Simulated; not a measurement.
Output of an unnamed-code run (abridged):

```
WARN the atoms were moved onto the symmetric positions of the space group found under crystal.symmetry.tolerance 1.0e-5 (fractional …
WARN dft: RAYON_NUM_THREADS=1 ignored (pool sized by the plan → 1); use --threads N
Pseudopotentials: kind: paw
Pseudopotential: Sn, paw, valence charge 14
Crystal: 4 atoms, lattice volume = 363.363 Å³
Basis set: ecut = 420 eV, 7129 PW (Γ), exchange–correlation on 64×90×240 points (8 copies of the dense FFT grid, shifted against one another)
Bands: 34, of which v1, the nominal top of the filled ones, is band 28 counted from 1 (27 counted from 0)
Symmetry: 8 space group operations
Space group: Pmma (ITA 51), of the structure as read, at distance tolerance 7.1e-5 Å
k-points: 36 of 100
Initial density: superposition of atomic densities (neutral atoms: chi_scale 0, normalization atom)
Initial wavefunctions: pseudopotential atomic-orbital guess
Eigensolver: davidson
Functional: x = pbe(κ = 0.804, μ = 0.2195149727645171), c = pbe(β = 0.06672455060314922)
iter 1 solved again at ethr=2.60e-3 eV; its pass at ethr=3.10e-3 eV (dr2=1.46e0 eV) is discarded
SCF iter   1: F=—  HF=-24095.206751 eV  |F-HF|=—  |Δ(HF+E_count)|=         —  Δρ=1.31e-2  dr2=1.49e0  ethr=2.60e-3  ⟨swp⟩=1.0  Hψ=6753  notcnv=0
all-band conjugate gradients solve this SCF's bands
preconditioner: auto → LDOS
SCF iter   2: F=—  HF=-24094.908826 eV  |F-HF|=—  |Δ(HF+E_count)|=   2.98e-1  S|Δr|=    0.00e0  Δρ=4.30e-3  dr2=2.14e-1  ethr=2.60e-3  ⟨swp⟩=3.2  Hψ=1867  notcnv=0  defer=1
SCF iter   3: F=—  HF=-24094.880721 eV  |F-HF|=—  |Δ(HF+E_count)|=   2.81e-2  S|Δr|=    0.00e0  Δρ=1.01e-3  dr2=4.89e-3  ethr=3.83e-4  ⟨swp⟩=2.2  Hψ=1721  notcnv=0  defer=14
SCF iter   4: F=—  HF=-24094.883365 eV  |F-HF|=—  |Δ(HF+E_count)|=   2.64e-3  S|Δr|=    0.00e0  Δρ=4.46e-4  dr2=1.17e-3  ethr=8.73e-6  ⟨swp⟩=2.0  Hψ=2212  notcnv=0  defer=14
SCF iter   5: F=—  HF=-24094.883350 eV  |F-HF|=—  |Δ(HF+E_count)|=   1.45e-5  S|Δr|=    0.00e0  Δρ=1.60e-4  dr2=1.11e-4  ethr=2.08e-6  ⟨swp⟩=2.0  Hψ=2212  notcnv=0  defer=14
SCF iter   6: F=—  HF=-24094.883384 eV  |F-HF|=—  |Δ(HF+E_count)|=   3.39e-5  S|Δr|=    0.00e0  Δρ=3.18e-5  dr2=6.98e-6  ethr=1.98e-7  ⟨swp⟩=2.0  Hψ=2219  notcnv=0  defer=14
SCF iter   7: F=—  HF=-24094.883421 eV  |F-HF|=—  |Δ(HF+E_count)|=   3.67e-5  S|Δr|=    0.00e0  Δρ=1.49e-5  dr2=1.05e-6  ethr=1.25e-8  ⟨swp⟩=2.0  Hψ=2240  notcnv=0  defer=13
SCF iter   8: F=-24094.883421 eV  HF=-24094.883421 eV  |F-HF|=3.14e-8  |Δ(HF+E_count)|=   4.55e-9  S|Δr|=    0.00e0  Δρ=2.49e-6  dr2=2.04e-8  ethr=1.79e-10  ⟨swp⟩=9.0  Hψ=7261  notcnv=0
SCF 1 converged in 8 iterations: F = -24094.883421 eV  dr2 = 2.04e-8
SCF converged after 8 iterations
Stability not checked (fill_not_monotonic)
Free energy (F): -24094.883421 eV
Harris-Foulkes:  -24094.883421 eV  (|F-HF|=3.14e-8)
Internal energy: -24094.910939 eV  (E = F + TS)
E sigma→0 (E₀):  -24094.892593 eV
Entropy (-TS):   0.027519 eV (6.880 meV/atom)
Fermi energy:    0.014576 eV
--- Per-component energies (eV) ---
  E_band       = -902.312431
  E_kinetic    = 666.769617
  E_local      = -19649.085031  (includes V_loc(G=0)·N_el)
  E_nonlocal   = 579.516452
  E_hartree    = 9554.019344
  E_xc         = -499.166753
  E_vxc        = -314.873696  (∫ρ·V_xc dr)
  E_paw        = -17476.489796  (= ΣΔE_a)
  E_vpaw       = -1292.685466  (= ΣTr[D̂ρ^β])
  E_aug_tail   = 0.001172  (compensation charges beyond the density's cutoff)
  E_ewald      = 2729.524057
  E_smearing   = 0.027519  (= −TS)
  E_closure    = -0.000000  (closes the sum)
  Σ components = -24094.883421   (vs F -24094.883421, Δ=0.00e0)
--- Forces (eV/Å), atoms counted from 1 ---
  atom   1  Sn     0.00000000     0.00000000    -0.30033031
  atom   2  Sn     0.00000000     0.00000000    -0.12784750
  atom   3  Sn     0.00000000     0.00000000     0.12784750
  atom   4  Sn     0.00000000     0.00000000     0.30033031
  max |Σ_I F_I| component: 0.00e0 eV/Å
--- Stress (GPa, compression-positive) ---
        0.269307       0.000000       0.000000
        0.000000       0.034439       0.000000
        0.000000       0.000000       0.495561
  P = ⅓ Tr σ = 0.2664 GPa (2.664 kbar)
  The stress holds the Pulay correction. Without it, at fixed plane waves, as pw.x and ABINIT print it: P = 0.2631 GPa
--- Band table (eV; the first three rows and the last of 36) ---
  k-point 0: bands = ["-21.2625", "-21.2556", "-21.2140", "-21.2055", "-21.1987", "-21.1883", "-21.1800", "-21.1748", "-21.1508", "-21.1249", "-21.0838", "-20.9684", "-20.9649", "-20.9248", "-20.8345", "-20.8055", "-20.7876", "-20.7786", "-20.7763", [...]
  k-point 1: bands = ["-21.2622", "-21.2574", "-21.2139", "-21.2031", "-21.2001", "-21.1874", "-21.1801", "-21.1751", "-21.1512", "-21.1199", "-21.0841", "-20.9757", "-20.9604", "-20.9228", "-20.8416", "-20.8143", "-20.7811", "-20.7761", "-20.7724", [...]
  k-point 2: bands = ["-21.2616", "-21.2607", "-21.2138", "-21.2031", "-21.1971", "-21.1857", "-21.1805", "-21.1757", "-21.1500", "-21.1092", "-21.0851", "-20.9966", "-20.9474", "-20.9169", "-20.8541", "-20.8298", "-20.7754", "-20.7721", "-20.7628", [...]
  k-point 35: bands = ["-21.2805", "-21.2728", "-21.2331", "-21.1937", "-21.1880", "-21.1812", "-21.1779", "-21.1480", "-21.1184", "-21.0903", "-21.0809", "-21.0471", "-20.9327", "-20.8769", "-20.8633", "-20.8574", "-20.8164", "-20.7931", [...]
```

The structure:

```xyz
4
Lattice="4.6331 0.0000 0.0000 -4.6331 4.6331 0.0000 0.0000 0.0000 16.9275" Properties=species:S:1:pos:R:3 pbc="T T T"
Sn     0.0000     0.0000     7.6425
Sn     2.3166     0.0000     6.0000
Sn    -2.3166     2.3166    10.9275
Sn     0.0000     2.3166     9.2850
```

### Question
Reconstruct the input of this run.

### Answer
Other spellings and defaults could give the same log, and not every line can be read from it. The input that was run (DFT, PBE, plane waves, PAW files):

Input for the unnamed code:
```yaml
# Sn
crystal:
  lattice:
    - [4.633127, 0.000000, 0.000000]
    - [-4.633127, 4.633127, 0.000000]
    - [0.000000, 0.000000, 16.927500]
  atoms:
    - { symbol: Sn, position_ang: [0.000000, 0.000000, 7.642495] }
    - { symbol: Sn, position_ang: [2.316563, 0.000000, 6.000003] }
    - { symbol: Sn, position_ang: [-2.316563, 2.316563, 10.927497] }
    - { symbol: Sn, position_ang: [0.000000, 2.316563, 9.285005] }
basis:
  ecutwfc: 420.0 eV
kpoints:
  mp_grid: { grid: [10, 10, 1] }
hamiltonian:
  xc: pbe
  pseudopotentials: { paw: { folder: ./paw }, kind: paw }
scf:
  occupations: { method: cold, width: 0.2 eV }
output:
  forces: true
  eigenvalues: true
  stress: true
```

The starting cell comes from a database of computed structures (which also holds hypothetical and non-ambient phases and stackings), without a prior relaxation at this level. The slab is cut from that crystal, and its faces are unrelaxed. Its lattice was rescaled in the plane by a random factor within 2.5 % of one.

The unnamed code is a program for electronic structure.
